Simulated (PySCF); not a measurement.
Gas-phase reaction: 3 (CH₃)₂Si ⇌ 3 SiH₄ + 2 C₃H₃ (propargyl)

Computed with PySCF (xtb for GFN2) and rigid-rotor harmonic-oscillator thermochemistry at 1 bar. † marks an energy on the PBE0/def2-TZVP geometry and frequencies; other levels use their own. MP2 and CCSD(T) freeze the core. 6-31G* has spherical d functions here. Open shells (unrestricted): C₃H₃ (propargyl) (multiplicity 2); the rest are closed-shell singlets. GFN2 has no spin-polarisation term. No R ln 2 is added for the mirror-image form of (CH₃)₂Si. (CH₃)₂Si: computed as isolated molecules; such fragments, hydroxides, amides, oligomers or adducts are transient or little studied in the gas. MP2 isn't extrapolated to the basis-set limit; its ΔH°(298 K) is 377.8 kJ in def2-SVP and 419.7 kJ in def2-TZVPP. CCSD(T) isn't extrapolated to the basis-set limit; its ΔH°(298 K) is 312.2 kJ in def2-SVP and 351.3 kJ in def2-TZVPP. The harmonic model lacks anharmonicity and excited electronic states, which grow with temperature; levels with a mode under 35 cm⁻¹ are left out. Internal rotation in (CH₃)₂Si is treated as a harmonic vibration of one conformer, which makes the entropy rough. Warning, large T1 diagnostic: C₃H₃ (propargyl) (CCSD(T)/def2-TZVPP†). Warning, spin contamination: C₃H₃ (propargyl) (CCSD(T)/def2-TZVPP†, HF/6-31G*, MP2/def2-TZVPP†).

```tsv
level	ΔE electronic, kJ	ΔH°(298 K), kJ	ΔS°(298 K), J/K	ΔG°(2500 K), kJ
BLYP/def2-TZVP†	342	251	231	-322
CCSD(T)/def2-TZVPP†	443	351	231	-221
GFN2-xTB	227	118	215	-469
HF/6-31G*	274	168	215	-387
MP2/def2-TZVPP†	511	420	231	-153
PBE0/def2-SVP†	456	364	231	-208
PBE0/def2-TZVP	449	358	231	-215
ωB97X-V/def2-TZVP†	440	349	231	-224
```
ΔH° is lowest at GFN2-xTB and highest at MP2/def2-TZVPP†. No reference value is set beside these.
